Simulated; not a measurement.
# GeH2 (model cell, started as rutile): a soft mode frozen in, part 2 of 2

Wanted: the energy along a soft mode of GeH2 (model cell, started as rutile) and the structure at the end.

DFT PBEsol, scalar-relativistic, plane waves, PAW.

So far, highest frequency on the path or at a solved wavevector (cm⁻¹): step 2 (response at finite wavevector) 1121. Also lowest frequency on the path (cm⁻¹): step 2 -829.

The structure was built from a prototype and need not be the compound's stable phase.

### Step 4. The mode frozen in, largest atomic shift 0.32 Å

The atoms are moved along the unstable eigenvector, the largest shift by 0.32 Å, with the cell fixed.

input.yaml

```yaml
crystal:
  lattice:
    - [4.3161536403, 0.0, 0.0]
    - [0.0, 4.3161536403, 0.0]
    - [0.0, 0.0, 6.5002619433]
  atoms:
    - { symbol: Ge, position: [-0.000190875, 0.000190875, 0.0] }
    - { symbol: Ge, position: [0.000190875, -0.000190875, 0.5] }
    - { symbol: Ge, position: [0.5, 0.5, 0.25] }
    - { symbol: Ge, position: [0.5, 0.5, 0.75] }
    - { symbol: H, position: [0.3071052556, 0.3121487848, 0.0] }
    - { symbol: H, position: [0.3121487848, 0.3071052556, 0.5] }
    - { symbol: H, position: [0.6878512152, 0.6928947444, 0.0] }
    - { symbol: H, position: [0.6928947444, 0.6878512152, 0.5] }
    - { symbol: H, position: [0.8096270202, 0.1903729798, 0.2007712146] }
    - { symbol: H, position: [0.8096270202, 0.1903729798, 0.7992287854] }
    - { symbol: H, position: [0.1903729798, 0.8096270202, 0.2992287854] }
    - { symbol: H, position: [0.1903729798, 0.8096270202, 0.7007712146] }
kpoints:
  mp_grid: { grid: [8, 8, 6] }
hamiltonian:
  xc: pbesol
scf:
  occupations: { method: methfessel_paxton, width: 0.15 }
output:
  forces: true
  stress: true
  eigenvalues: true
  write_density: true
  write_potential: true
  elf: true
  volumetric_format: npy
```

On the command line:

```console
dft run input.yaml --threads 8 --pin off --max-ram 14336MiB --backend cpu --events-out ev --progress --plain --runs-dir out
```

Numbers of over 12 decimals in the logs are rounded to 6 here.

What it wrote:

```text
[...]
Crystal: 12 atoms, lattice volume = 121.095 Å³
Basis set: ecut = 420 eV, 2333 PW (Γ), exchange–correlation on 60×60×90 points (8 copies of the dense FFT grid, shifted against one another)
Bands: 44, of which v1, the nominal top of the filled ones, is band 32 counted from 1 (31 counted from 0)
Symmetry: 8 space group operations
[...]
k-points: 84 of 384
[...]
k-point 0: bands = [... 28 lower, 3.0838, 3.1521, 5.1745, 7.5048, 7.6585, 8.5280, 9.0313, 9.8045, ... 8 higher]
  k-point 1: bands = [... 28 lower, 2.6724, 4.3207, 4.6228, 7.6682, 7.8345, 9.1055, 9.1282, 9.8066, ... 8 higher]
  k-point 2: bands = [... 28 lower, 2.2452, 3.3882, 5.7106, 8.0922, 8.6428, 9.1846, 9.4216, 9.6967, ... 8 higher]
  k-point 83: bands = [... 28 lower, 4.3761, 4.3761, 4.4978, 4.4978, 8.2930, 8.2930, 8.4741, 8.4741, ... 8 higher]
[key lines of the parts left out:]
SCF converged after 8 iterations
Free energy (F): -17133.809518 eV
Fermi energy:    7.197172 eV
P = ⅓ Tr σ = 1.4632 GPa (14.632 kbar)
```

Elapsed: 4.3 s, on 8 threads of Arm Neoverse V2, shared host; peak memory 0.75 GiB.

This step gave:

| Quantity | Value |
| --- | --- |
| pressure | 1.463 GPa |
| energy from the undistorted cell | -26.20 meV/atom |

The energy, extrapolated to zero smearing, is -26.20 meV/atom against the undistorted cell.

The run ends at a pressure of 1.46 GPa, with forces up to 0.20 eV/Å.

### Step 5. Energy along the mode, all amplitudes (two of the runs are shown above)

An imaginary frequency means negative curvature, so the energy should fall and then rise again as anharmonic terms take over.

This step gave:

```
depth at the lowest point sampled  : 26.20 meV/atom
largest atomic shift at that point : 0.32 Å
```

Energy from the parent against largest atomic shift:

| largest atomic shift (Å) | energy from the parent (meV/atom) |
| --- | --- |
| 0.000 | 0 |
| 0.040 | -0.709 |
| 0.080 | -2.92 |
| 0.140 | -8.55 |
| 0.220 | -17.5 |
| 0.320 | -26.2 |
| 0.450 | -24.7 |
| 0.600 | 12.1 |

Displacement at unit largest shift by atom:

| atom | x (Å) | y (Å) | z (Å) | size |
| --- | --- | --- | --- | --- |
| Ge1 | 0.00 | 0.00 | 0.00 | 0.00 |
| Ge2 | 0.00 | 0.00 | 0.00 | 0.00 |
| Ge3 | 0.00 | 0.00 | 0.00 | 0.00 |
| Ge4 | 0.00 | 0.00 | 0.00 | 0.00 |
| H5 | -0.03 | 0.03 | 0.00 | 0.05 |
| H6 | 0.03 | -0.03 | 0.00 | 0.05 |
| H7 | -0.03 | 0.03 | 0.00 | 0.05 |
| H8 | 0.03 | -0.03 | 0.00 | 0.05 |
| H9 | 0.00 | 0.00 | -1.00 | 1.00 |
| H10 | 0.00 | 0.00 | 1.00 | 1.00 |
| H11 | 0.00 | 0.00 | 1.00 | 1.00 |
| H12 | 0.00 | 0.00 | -1.00 | 1.00 |

The lowest of the steps tried is at 0.32 Å, 26.2 meV/atom below the parent; the bottom of the well need not coincide with a step.

### Step 6. Relaxation from the frozen mode

Starting from the lowest point found, all atoms and the cell are let go, so that strain and other modes of the same symmetry can join in.

input.yaml: that of step 4 with these lines changed.

```diff
@@ -32 +32,6 @@
   volumetric_format: npy
+relax:
+  adjacent_minimum: "off"
+  f_tol: 0.002
+  max_steps: 120
+  cell: { stress_tol: 0.03 }
```

What it wrote:

```text
[...]
Crystal: 12 atoms, lattice volume = 121.095 Å³
Basis set: ecut = 420 eV, 2333 PW (Γ), exchange–correlation on 60×60×90 points (8 copies of the dense FFT grid, shifted against one another)
Bands: 44, of which v1, the nominal top of the filled ones, is band 32 counted from 1 (31 counted from 0)
Symmetry: 8 space group operations
[...]
k-points: 84 of 384
[...]
SCF iter   1: F=—  HF=-17133.832839 eV  |F-HF|=—  |Δ(HF+E_count)|=         —  Δρ=7.84e-3  dr2=6.40e-2  ethr=1.77e-3  ⟨swp⟩=5.8  Hψ=14180  notcnv=0  defer=8
[...]
SCF iter   8: F=-17133.809518 eV  HF=-17133.809518 eV  |F-HF|=2.53e-9  |Δ(HF+E_count)|=   4.87e-7  S|Δr|=    0.00e0  Δρ=3.49e-6  dr2=2.08e-8  ethr=1.56e-10  ⟨swp⟩=10.2  Hψ=23884  notcnv=0
SCF 1 converged in 8 iterations: F = -17133.809518 eV  dr2 = 2.08e-8
[...]
relax step   1: F+E_penalty+E_count = -17133.80951824 eV  Δ(F+E_penalty+E_count) = +0.000e0 eV  max|allowed force component| = 1.733e-1 eV/Å  Δτ_max = 0.0000 Å  P = +1.463 GPa  Ω = 121.095 Å³  (8 SCF iters, dr2 threshold 1.00e-7 eV, accepted)
Crystal: 12 atoms, lattice volume = 127.158 Å³
Basis set: ecut = 420 eV, 2515 PW (Γ), exchange–correlation on 60×60×90 points (8 copies of the dense FFT grid, shifted against one another)
[...]
SCF iter   6: F=-17133.875707 eV  HF=-17133.875706 eV  |F-HF|=6.80e-7  |Δ(HF+E_count)|=   4.92e-6  S|Δr|=    0.00e0  Δρ=3.05e-5  dr2=1.07e-6  ethr=1.87e-9  ⟨swp⟩=7.8  Hψ=25181  notcnv=0
SCF 2 converged in 6 iterations: F = -17133.875707 eV  dr2 = 1.07e-6
relax step   2: F+E_penalty+E_count = -17133.87570687 eV  Δ(F+E_penalty+E_count) = -6.619e-2 eV  max|allowed force component| = 1.737e-1 eV/Å  Δτ_max = 0.1240 Å  P = -1.094 GPa  Ω = 127.158 Å³  energy of the carried Pulay correction = -4.858e-3 eV  (6 SCF iters, dr2 threshold 1.20e-6 eV, accepted)
Crystal: 12 atoms, lattice volume = 125.970 Å³
Basis set: ecut = 420 eV, 2483 PW (Γ), exchange–correlation on 60×60×90 points (8 copies of the dense FFT grid, shifted against one another)
[...]
SCF iter   5: F=-17133.888958 eV  HF=-17133.888958 eV  |F-HF|=3.06e-7  |Δ(HF+E_count)|=   3.82e-6  S|Δr|=    0.00e0  Δρ=2.34e-5  dr2=7.08e-7  ethr=1.87e-9  ⟨swp⟩=10.2  Hψ=30018  notcnv=0
SCF 3 converged in 5 iterations: F = -17133.888958 eV  dr2 = 7.08e-7
relax step   3: F+E_penalty+E_count = -17133.88895789 eV  Δ(F+E_penalty+E_count) = -1.325e-2 eV  max|allowed force component| = 1.101e-1 eV/Å  Δτ_max = 0.0338 Å  P = -0.446 GPa  Ω = 125.970 Å³  energy of the carried Pulay correction = -3.925e-3 eV  (5 SCF iters, dr2 threshold 1.20e-6 eV, accepted)
[... from here on, the SCF cycles and remarks between the steps are left out ...]
relax step   4: F+E_penalty+E_count = -17133.89684684 eV  Δ(F+E_penalty+E_count) = -7.889e-3 eV  max|allowed force component| = 3.534e-2 eV/Å  Δτ_max = 0.0416 Å  P = +0.064 GPa  Ω = 125.446 Å³  energy of the carried Pulay correction = -3.511e-3 eV  (5 SCF iters, dr2 threshold 1.20e-6 eV, accepted)
relax step   5: F+E_penalty+E_count = -17133.89749852 eV  Δ(F+E_penalty+E_count) = -6.517e-4 eV  max|allowed force component| = 2.879e-2 eV/Å  Δτ_max = 0.0255 Å  P = +0.037 GPa  Ω = 125.875 Å³  energy of the carried Pulay correction = -3.850e-3 eV  (6 SCF iters, dr2 threshold 1.97e-7 eV, accepted)
relax step   6: F+E_penalty+E_count = -17133.89820886 eV  Δ(F+E_penalty+E_count) = -7.103e-4 eV  max|allowed force component| = 1.584e-3 eV/Å  Δτ_max = 0.0099 Å  P = +0.028 GPa  Ω = 125.972 Å³  energy of the carried Pulay correction = -3.927e-3 eV  (5 SCF iters, dr2 threshold 5.18e-8 eV, accepted)
relax step   7: F+E_penalty+E_count = -17133.89816208 eV  Δ(F+E_penalty+E_count) = +4.678e-5 eV  max|allowed force component| = 1.074e-3 eV/Å  Δτ_max = 0.0031 Å  P = +0.006 GPa  Ω = 126.147 Å³  energy of the carried Pulay correction = -4.065e-3 eV  (6 SCF iters, dr2 threshold 7.88e-9 eV, accepted)
relax step   8: F+E_penalty+E_count = -17133.89802187 eV  Δ(F+E_penalty+E_count) = +1.402e-4 eV  max|allowed force component| = 7.032e-3 eV/Å  Δτ_max = 0.0077 Å  P = -0.018 GPa  Ω = 126.406 Å³  energy of the carried Pulay correction = -4.269e-3 eV  (7 SCF iters, dr2 threshold 2.85e-9 eV, accepted)
relax step   9: F+E_penalty+E_count = -17133.89797674 eV  Δ(F+E_penalty+E_count) = +4.512e-5 eV  max|allowed force component| = 2.087e-3 eV/Å  Δτ_max = 0.0039 Å  P = -0.002 GPa  Ω = 126.501 Å³  energy of the carried Pulay correction = -4.343e-3 eV  (6 SCF iters, dr2 threshold 3.27e-9 eV, accepted)
relax step  10: F+E_penalty+E_count = -17133.89798532 eV  Δ(F+E_penalty+E_count) = -8.572e-6 eV  max|allowed force component| = 9.183e-4 eV/Å  Δτ_max = 0.0016 Å  P = +0.011 GPa  Ω = 126.499 Å³  energy of the carried Pulay correction = -4.341e-3 eV  (6 SCF iters, dr2 threshold 2.72e-10 eV, accepted)
relax step  11: F+E_penalty+E_count = -17133.90297572 eV  Δ(F+E_penalty+E_count) = -4.990e-3 eV  max|allowed force component| = 1.310e-3 eV/Å  Δτ_max = 0.0000 Å  P = +0.041 GPa  Ω = 126.499 Å³  stress off target by 6.03e-2 GPa  SCF on the basis re-selected at this cell (its energy is not comparable with the rows above)  (7 SCF iters)
relax step  12: F+E_penalty+E_count = -17133.90283121 eV  Δ(F+E_penalty+E_count) = +1.445e-4 eV  max|allowed force component| = 3.351e-4 eV/Å  Δτ_max = 0.0036 Å  P = -0.007 GPa  Ω = 126.712 Å³  energy of the carried Pulay correction = -1.703e-4 eV  (6 SCF iters, dr2 threshold 9.10e-9 eV, accepted)
[...]
SCF iter   6: F=-17133.903014 eV  HF=-17133.903014 eV  |F-HF|=7.28e-12  |Δ(HF+E_count)|=  4.00e-11  S|Δr|=    0.00e0  Δρ=5.80e-8  dr2=5.60e-12  ethr=1.00e-12  ⟨swp⟩=5.0  Hψ=13189  notcnv=0
SCF 13 converged in 6 iterations: F = -17133.903014 eV  dr2 = 5.60e-12
relax step  13: F+E_penalty+E_count = -17133.90301423 eV  Δ(F+E_penalty+E_count) = -1.830e-4 eV  max|allowed force component| = 3.291e-4 eV/Å  Δτ_max = 0.0000 Å  P = -0.007 GPa  Ω = 126.712 Å³  stress off target by 1.52e-2 GPa  SCF on the basis re-selected at this cell (its energy is not comparable with the rows above)  (6 SCF iters)
[...]
SCF converged after 6 iterations
[...]
Free energy (F): -17133.903014 eV
[...]
Internal energy: -17133.904095 eV  (E = F + TS)
E sigma→0 (E₀):  -17133.903285 eV
Entropy (-TS):   0.001081 eV (0.090 meV/atom)
Fermi energy:    6.624822 eV
[...]
--- Forces (eV/Å), atoms counted from 1 ---
  atom   1  Ge     0.00000444    -0.00000444     0.00000000
  atom   2  Ge    -0.00000444     0.00000444     0.00000000
  atom   3  Ge     0.00000000    -0.00000000     0.00000000
  atom   4  Ge    -0.00000000    -0.00000000     0.00000000
  atom   5  H      0.00032908    -0.00011173     0.00000000
  atom   6  H     -0.00011173     0.00032908     0.00000000
  atom   7  H      0.00011173    -0.00032908     0.00000000
  atom   8  H     -0.00032908     0.00011173     0.00000000
  atom   9  H     -0.00021283     0.00021283     0.00020155
  atom  10  H     -0.00021283     0.00021283    -0.00020155
  atom  11  H      0.00021283    -0.00021283    -0.00020155
  atom  12  H      0.00021283    -0.00021283     0.00020155
  max |Σ_I F_I| component: 1.08e-19 eV/Å
--- Stress (GPa, compression-positive) ---
       -0.002758      -0.001654       0.000000
       -0.001654      -0.002758       0.000000
        0.000000       0.000000      -0.015248
  P = ⅓ Tr σ = -0.0069 GPa (-0.069 kbar)
--- Band table (eV; the first three rows and the last of 84) ---
  k-point 0: bands = [... 28 lower, 2.8045, 3.0002, 4.2345, 6.9593, 7.2587, 7.7461, 8.7278, 9.0886, ... 8 higher]
  k-point 1: bands = [... 28 lower, 2.3134, 3.8374, 3.9942, 6.9463, 7.2479, 8.5140, 8.8320, 9.0290, ... 8 higher]
  k-point 2: bands = [... 28 lower, 1.9306, 2.8552, 5.2436, 7.0900, 7.9544, 8.5331, 8.7585, 9.1562, ... 8 higher]
  k-point 83: bands = [... 28 lower, 3.6760, 3.6760, 4.0121, 4.0121, 7.6664, 7.6664, 7.7596, 7.7596, ... 8 higher]
--- Relaxed structure (11 steps of the walk, 11 accepted, 2 SCFs on fresh bases) ---
  F+E_penalty+E_count = -17133.90301423 eV   max|allowed force component| = 3.291e-4 eV/Å   (the final SCF, on the basis selected at the relaxed cell)
  cell:  # Å, volume = 126.7115 Å³
    - [4.349185, -0.046133, 0.0]
    - [-0.046133, 4.349185, 0.0]
    - [0.0, 0.0, 6.699606]
  atoms:
    - { symbol: Ge, position: [-0.00972358, 0.00972358, 0] }
    - { symbol: Ge, position: [0.00972358, -0.00972358, 0.500000] }
    - { symbol: Ge, position: [0.500000, 0.500000, 0.250000] }
    - { symbol: Ge, position: [0.500000, 0.500000, 0.750000] }
    - { symbol: H, position: [0.292909, 0.335840, 0] }
    - { symbol: H, position: [0.335840, 0.292909, 0.500000] }
    - { symbol: H, position: [0.664160, 0.707091, 0] }
    - { symbol: H, position: [0.707091, 0.664160, 0.500000] }
    - { symbol: H, position: [0.796274, 0.203726, 0.182413] }
    - { symbol: H, position: [0.796274, 0.203726, 0.817587] }
    - { symbol: H, position: [0.203726, 0.796274, 0.317587] }
    - { symbol: H, position: [0.203726, 0.796274, 0.682413] }
```

Elapsed: 46 s, on 8 threads; peak memory 0.8 GiB; 5.8 min of CPU time.

Step by step:

| step | energy less that of the first step (eV) | largest force component (eV/Å) | pressure (GPa) | volume (Å³) |
| --- | --- | --- | --- | --- |
| 1 | 0.0000 | 0.1733 | 1.46 | 121.09 |
| 2 | -0.0662 | 0.1737 | -1.09 | 127.16 |
| 3 | -0.0794 | 0.1101 | -0.45 | 125.97 |
| 4 | -0.0873 | 0.0353 | 0.06 | 125.45 |
| 5 | -0.0880 | 0.0288 | 0.04 | 125.88 |
| 6 | -0.0887 | 0.0016 | 0.03 | 125.97 |
| 7 | -0.0886 | 0.0011 | 0.01 | 126.15 |
| 8 | -0.0885 | 0.0070 | -0.02 | 126.41 |
| 9 | -0.0885 | 0.0021 | 0.00 | 126.50 |
| 10 | -0.0885 | 0.0009 | 0.01 | 126.50 |
| 11* | -0.0935 | 0.0013 | 0.04 | 126.50 |
| 12 | -0.0933 | 0.0003 | -0.01 | 126.71 |
| 13* | -0.0935 | 0.0003 | -0.01 | 126.71 |

Relaxation steps marked * repeat the geometry before them on a plane-wave basis chosen anew for their cell, so energy and pressure can jump there.

The run keeps the 8 symmetry operations that it works with, so distortions that break them were not tested.

| conventional cell, symmetrised | before | after | change |
| --- | --- | --- | --- |
| a (Å) | 6.104 | 6.085 | -0.3 % |
| b (Å) | 6.104 | 6.216 | +1.8 % |
| c (Å) | 6.500 | 6.700 | +3.1 % |
| volume (Å³/atom) | 10.09 | 10.56 | +4.6 % |

The atoms that moved most (Å, as changes of fractional coordinates times the final cell):

| atom | dx | dy | dz | length |
| --- | --- | --- | --- | --- |
| H9 | -0.059 | 0.059 | -0.123 | 0.148 |
| H12 | 0.059 | -0.059 | -0.123 | 0.148 |
| H10 | -0.059 | 0.059 | 0.123 | 0.148 |
| H11 | 0.059 | -0.059 | 0.123 | 0.148 |
| H8 | 0.063 | -0.104 | 0.000 | 0.121 |
| H7 | -0.104 | 0.063 | 0.000 | 0.121 |
| H6 | 0.104 | -0.063 | 0.000 | 0.121 |
| H5 | -0.063 | 0.104 | 0.000 | 0.121 |

Final coordinates:

```cif
data_structure
_symmetry_space_group_name_H-M 'P 1'
_symmetry_Int_Tables_number 1
_cell_length_a 4.3494
_cell_length_b 4.3494
_cell_length_c 6.6996
_cell_angle_alpha 90.000
_cell_angle_beta 90.000
_cell_angle_gamma 91.215
_cell_volume 126.71
loop_
_atom_site_label
_atom_site_type_symbol
_atom_site_fract_x
_atom_site_fract_y
_atom_site_fract_z
_atom_site_occupancy
Ge1 Ge 0.99028 0.00972 0.00000 1
Ge2 Ge 0.00972 0.99028 0.50000 1
Ge3 Ge 0.50000 0.50000 0.25000 1
Ge4 Ge 0.50000 0.50000 0.75000 1
H5 H 0.29291 0.33584 0.00000 1
H6 H 0.33584 0.29291 0.50000 1
H7 H 0.66416 0.70709 0.00000 1
H8 H 0.70709 0.66416 0.50000 1
H9 H 0.79627 0.20373 0.18241 1
H10 H 0.79627 0.20373 0.81759 1
H11 H 0.20373 0.79627 0.31759 1
H12 H 0.20373 0.79627 0.68241 1
```

Numbers from this step:

```
pressure        : -0.006921 GPa
volume per atom : 10.56 Å³
```

Electrostatic potential energy in the ac plane of the conventional cell at fractional y = 0.000, with atoms of Ge and H within 0.2 Å of it. With pseudopotentials it is smooth inside the atoms' cores, unlike the true potential.

Values in eV, 10 rows by 16 columns, each cell a mean:
```
  4   6   8   8   7   1 -15 -29 -31 -22  -5   6   8   8   7   5
-24 -16  -2   6   4   1   3   0  -1   2   2   2   6   3 -10 -22
-37 -28 -10   3 -13 -25   0   7   7   5 -14 -25   1  -2 -21 -35
-16  -9   2   7   7   4   0  -7  -8  -3   3   6   7   5  -4 -14
  6   7   8   9   7  -1 -20 -33 -35 -27  -8   5   8   8   8   7
  4   6   8   8   7   1 -15 -29 -31 -22  -5   6   8   8   7   5
-24 -16  -2   6   4   1   3   0  -1   2   2   2   6   3 -10 -22
-37 -28 -10   3 -13 -25   0   7   7   5 -14 -25   1  -2 -21 -35
-16  -9   2   7   7   4   0  -7  -8  -3   3   6   7   5  -4 -14
  6   7   8   9   7  -1 -20 -33 -35 -27  -8   5   8   8   8   7
```
Columns run along a (6.1 Å; values clipped at the 3rd and 97th percentile), rows up along c (6.7 Å), edges of the conventional cell, whose origin can differ from the input's. Atoms in or near the plane, at fractional coordinates: Ge at (0.00, 0.25), Ge at (0.00, 0.75), Ge at (0.50, 0.50), Ge at (0.50, 0.00), H at (0.31, 0.25), H at (0.31, 0.75), H at (0.69, 0.25), H at (0.69, 0.75).

Valence density in the ac plane of the conventional cell at fractional y = 0.000, with atoms of Ge and H within 0.2 Å of it. It is the smooth field of the valence electrons, not physical close to the nuclei.

Ten steps, logarithmic in the rise over the least value, from '0' (0 e/Å³) to '9' (38 e/Å³), each cell a mean:
```
00000025873100000
10000012431100001
32100111111100013
85211210001221137
96211220001221148
64111111001111125
21000011211100011
00000014652100000
00000026984100000
00000025873100000
10000012431100001
32100111111100013
85211210001221137
96211220001221148
64111111001111125
21000011211100011
00000014652100000
00000026984100000
```
Columns run along a (6.1 Å), rows up along c (6.7 Å), edges of the conventional cell, whose origin can differ from the input's. Atoms in or near the plane, at fractional coordinates: Ge at (0.00, 0.25), Ge at (0.00, 0.75), Ge at (0.50, 0.50), Ge at (0.50, 0.00), H at (0.31, 0.25), H at (0.31, 0.75), H at (0.69, 0.25), H at (0.69, 0.75).

ELF in the ac plane of the conventional cell at fractional y = 0.000, with atoms of Ge and H within 0.2 Å of it. It is the smooth field of the valence electrons, not physical close to the nuclei.

Ten even steps from '_' (0.03) to '@' (0.99), each cell a mean:
```
::..____::====..____--==--..__..::
----::..::====--::--====--::::----
::------++##**==----++****==------
__..--++%%@@%%++::--##@@@@##==::__
__..--++@@@@@@++..--%%@@@@##==::__
..::--==##%%##==::--**%%%%**==--..
------::==++++==----==++++--::----
--::....::====::..::--==--....::--
....____::==--..____::==--______..
::..____::====..____--==--..__..::
----::..::====--::--====--::::----
::------++##**==----++****==------
__..--++%%@@%%++::--##@@@@##==::__
__..--++@@@@@@++..--%%@@@@##==::__
..::--==##%%##==::--**%%%%**==--..
------::==++++==----==++++--::----
--::....::====::..::--==--....::--
....____::==--..____::==--______..
```
Columns run along a (6.1 Å), rows up along c (6.7 Å), edges of the conventional cell, whose origin can differ from the input's. Atoms in or near the plane, at fractional coordinates: Ge at (0.00, 0.25), Ge at (0.00, 0.75), Ge at (0.50, 0.50), Ge at (0.50, 0.00), H at (0.31, 0.25), H at (0.31, 0.75), H at (0.69, 0.25), H at (0.69, 0.75).

The distorted start has space group Cmcm; the relaxation ends in Cmcm.

### Step 7. What came out

| Quantity | Value |
| --- | --- |
| unstable mode of the parent | q = (0, 0, -0.5), 828i cm⁻¹ |
| depth at the lowest point sampled | 26.2 meV/atom |
| largest atomic shift at that point | 0.32 Å |
| space group reached (within 0.01 Å) | Cmcm |
| energy gained over the parent (first relaxation, on the mesh of the frozen mode) | 34.1 meV/atom |
| volume per atom, phase reached | 10.6 Å³ |

Along this mode the structure falls into Cmcm, 34.1 meV/atom below the parent. At the parent's cell the well is 26.20 meV/atom deep on the steps tried, with its lowest point at a shift of 0.32 Å. Relaxing atoms and cell changes the gain by +7.87 meV/atom against the lowest step (energies at zero smearing). The modes of the phase reached were not computed on this path. Of the 6 patterns followed to their end from this parent, this one ends 87.1 meV/atom above the lowest, P4_12_12. Each path keeps the symmetry of its pattern, so a lower phase may lie along a pattern not tried. The q mesh stands for a supercell only 6.5 Å across, so branches between the solved wavevectors are rough. With no gap, or one that is small against the smearing, the frequencies hang on the k mesh and the smearing, most of all near Kohn anomalies. The starting cell was built on a prototype and not taken from a measurement, so the phase need not exist.

[Logs are printed without paths, hosts, clocks, repeated set-up lines and the standing remarks that a program may print on its own settings, such as how far it seeks lower states.]

[Hosts, paths, dates, database ids (printed as entryN), source tags and the programs' standing remarks are cut or masked in the printed files.]
